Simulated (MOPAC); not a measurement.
Input file for MOPAC: PM3 on C4H8 (SMILES C=C(C)C).

```
PM3 1SCF PRECISE CHARGE=0 THREADS=1
C4H8

C      0.93477213 1    -1.13601145 1    -0.48096470 1
C      0.13145614 1    -0.15976484 1    -0.06762074 1
C     -1.36356815 1    -0.25393766 1    -0.17457886 1
C      0.65951111 1     1.10955163 1     0.53686122 1
H      0.54201863 1    -2.04718121 1    -0.91524291 1
H      2.01180566 1    -1.05638914 1    -0.39885562 1
H     -1.67912936 1    -1.19776811 1    -0.61812985 1
H     -1.82964730 1    -0.16300110 1     0.81140582 1
H     -1.76109909 1     0.56366545 1    -0.78383395 1
H      0.27074096 1     1.24745589 1     1.55053541 1
H      1.74808825 1     1.11386628 1     0.58283732 1
H      0.33505105 1     1.97951426 1    -0.04241313 1
```

The log:

```
*******************************************************************************
 **                                                                           **
 **                              MOPAC v23.2.5                                **
 **                                                                           **
 *******************************************************************************
 ** MOPAC's Digital Object Identifier: https://doi.org/10.5281/zenodo.6511958 **
 **                                                                           **
 ** Please cite the open-source release paper for use of this MOPAC version:  **
 ** J. E. Moussa and J. J. P. Stewart (2026)                                  **
 ** MOPAC: An open-source semiempirical molecular orbital program             **
 ** J. Open Source Softw., 11(119), 8025, https://doi.org/10.21105/joss.08025 **
 *******************************************************************************

                              PM3 CALCULATION RESULTS

 *******************************************************************************
 *  PM3        - The PM3 Hamiltonian to be used
 *
 *
 *
 *                 CHARGE ON SYSTEM = 0
 *
 *
 *
 *  PRECISE    - TIGHTER CRITERIA TO BE USED
 *  1SCF       - DO 1 SCF AND THEN STOP
 *  THREADS=1  - MULTI-THREADING NOT USED
 *  T=         - A TIME OF 172800.0 SECONDS REQUESTED
 *  DUMP=N     - RESTART FILE WRITTEN EVERY 7200.0 SECONDS REQUESTED
 *******************************************************************************
PM3 1SCF PRECISE CHARGE=0 THREADS=1
 C4H8

   ATOM   CHEMICAL          X               Y               Z
  NUMBER   SYMBOL      (ANGSTROMS)     (ANGSTROMS)     (ANGSTROMS)

     1       C          0.93477213  *  -1.13601145  *  -0.48096470  *
     2       C          0.13145614  *  -0.15976484  *  -0.06762074  *
     3       C         -1.36356815  *  -0.25393766  *  -0.17457886  *
     4       C          0.65951111  *   1.10955163  *   0.53686122  *
     5       H          0.54201863  *  -2.04718121  *  -0.91524291  *
     6       H          2.01180566  *  -1.05638914  *  -0.39885562  *
     7       H         -1.67912936  *  -1.19776811  *  -0.61812985  *
     8       H         -1.82964730  *  -0.16300110  *   0.81140582  *
     9       H         -1.76109909  *   0.56366545  *  -0.78383395  *
    10       H          0.27074096  *   1.24745589  *   1.55053541  *
    11       H          1.74808825  *   1.11386628  *   0.58283732  *
    12       H          0.33505105  *   1.97951426  *  -0.04241313  *



          CARTESIAN COORDINATES

    NO.       ATOM           X           Y           Z

     1         C          0.9348     -1.1360     -0.4810
     2         C          0.1315     -0.1598     -0.0676
     3         C         -1.3636     -0.2539     -0.1746
     4         C          0.6595      1.1096      0.5369
     5         H          0.5420     -2.0472     -0.9152
     6         H          2.0118     -1.0564     -0.3989
     7         H         -1.6791     -1.1978     -0.6181
     8         H         -1.8296     -0.1630      0.8114
     9         H         -1.7611      0.5637     -0.7838
    10         H          0.2707      1.2475      1.5505
    11         H          1.7481      1.1139      0.5828
    12         H          0.3351      1.9795     -0.0424

  H: (PM3): J. J. P. STEWART, J. COMP. CHEM. 10, 209 (1989).
  C: (PM3): J. J. P. STEWART, J. COMP. CHEM. 10, 209 (1989).

           Empirical Formula: C4 H8  =    12 atoms



      MOLECULAR POINT GROUP   :   C2v


      RHF CALCULATION, NO. OF DOUBLY OCCUPIED LEVELS = 12


 -------------------------------------------------------------------------------
 PM3 1SCF PRECISE CHARGE=0 THREADS=1
 C4H8



     1SCF WAS SPECIFIED, SO BFGS WAS NOT USED
     SCF FIELD WAS ACHIEVED


                              PM3 CALCULATION
                                                       MOPAC v23.2.5 Linux




          FINAL HEAT OF FORMATION =         -2.95206 KCAL/MOL =     -12.35140 KJ/MOL


          COSMO AREA              =        110.29 SQUARE ANGSTROMS
          COSMO VOLUME            =         96.16 CUBIC ANGSTROMS

          IONIZATION POTENTIAL    =          9.842916 EV
          HOMO LUMO ENERGIES (EV) =         -9.843  1.146
          NO. OF FILLED LEVELS    =         12
          MOLECULAR WEIGHT        =         56.1072         POINT GROUP:  C2v

          MOLECULAR DIMENSIONS (Angstroms)

            Atom       Atom       Distance
            H    11    H     7     4.30486
            H     5    H     8     3.46417
            H    10    H     9     1.70259


          SCF CALCULATIONS        =          1





   ATOM   CHEMICAL          X               Y               Z
  NUMBER   SYMBOL      (ANGSTROMS)     (ANGSTROMS)     (ANGSTROMS)

     1       C          0.93477213  *  -1.13601145  *  -0.48096470  *
     2       C          0.13145614  *  -0.15976484  *  -0.06762074  *
     3       C         -1.36356815  *  -0.25393766  *  -0.17457886  *
     4       C          0.65951111  *   1.10955163  *   0.53686122  *
     5       H          0.54201863  *  -2.04718121  *  -0.91524291  *
     6       H          2.01180566  *  -1.05638914  *  -0.39885562  *
     7       H         -1.67912936  *  -1.19776811  *  -0.61812985  *
     8       H         -1.82964730  *  -0.16300110  *   0.81140582  *
     9       H         -1.76109909  *   0.56366545  *  -0.78383395  *
    10       H          0.27074096  *   1.24745589  *   1.55053541  *
    11       H          1.74808825  *   1.11386628  *   0.58283732  *
    12       H          0.33505105  *   1.97951426  *  -0.04241313  *

                             CARTESIAN COORDINATES

   1    C        0.934772130    -1.136011450    -0.480964700
   2    C        0.131456140    -0.159764840    -0.067620740
   3    C       -1.363568150    -0.253937660    -0.174578860
   4    C        0.659511110     1.109551630     0.536861220
   5    H        0.542018630    -2.047181210    -0.915242910
   6    H        2.011805660    -1.056389140    -0.398855620
   7    H       -1.679129360    -1.197768110    -0.618129850
   8    H       -1.829647300    -0.163001100     0.811405820
   9    H       -1.761099090     0.563665450    -0.783833950
  10    H        0.270740960     1.247455890     1.550535410
  11    H        1.748088250     1.113866280     0.582837320
  12    H        0.335051050     1.979514260    -0.042413130


           Empirical Formula: C4 H8  =    12 atoms



      MOLECULAR POINT GROUP   :   C2v


                  EIGENVALUES
 -37.20756 -27.61643 -26.72784 -18.43601 -15.85311 -15.52525 -14.97081 -13.18407
 -13.06506 -12.81490 -12.38078  -9.84292   1.14571   3.38941   3.80498   3.99691
   4.32143   4.38985   4.41919   4.45180   4.59680   4.63980   5.68386   5.97136


              NET ATOMIC CHARGES AND DIPOLE CONTRIBUTIONS

  ATOM NO.   TYPE          CHARGE      No. of ELECS.   s-Pop       p-Pop
    1          C          -0.173550        4.1736     1.18144     2.99211
    2          C          -0.119429        4.1194     1.20313     2.91630
    3          C          -0.068252        4.0683     1.12614     2.94211
    4          C          -0.068252        4.0683     1.12614     2.94211
    5          H           0.084996        0.9150     0.91500
    6          H           0.084996        0.9150     0.91500
    7          H           0.042977        0.9570     0.95702
    8          H           0.043378        0.9566     0.95662
    9          H           0.043391        0.9566     0.95661
   10          H           0.043391        0.9566     0.95661
   11          H           0.042977        0.9570     0.95702
   12          H           0.043378        0.9566     0.95662
 DIPOLE           X         Y         Z       TOTAL
 POINT-CHG.    -0.189     0.230     0.097     0.313
 HYBRID        -0.030     0.036     0.015     0.049
 SUM           -0.219     0.266     0.112     0.362


          ATOMIC ORBITAL ELECTRON POPULATIONS

     Atom    s        px        py        pz
    1  C   1.18144   0.98862   0.98123   1.02226
    2  C   1.20313   0.96013   0.96669   0.98948
    3  C   1.12614   0.92622   1.00834   1.00755
    4  C   1.12614   0.99753   0.94993   0.99465
    5  H   0.91500
    6  H   0.91500
    7  H   0.95702
    8  H   0.95662
    9  H   0.95661
   10  H   0.95661
   11  H   0.95702
   12  H   0.95662

 **********************
 *                    *
 * JOB ENDED NORMALLY *
 *                    *
 **********************




 == MOPAC DONE ==
```

The run finished.

Cost: about 0.06 core-seconds (a rough figure).
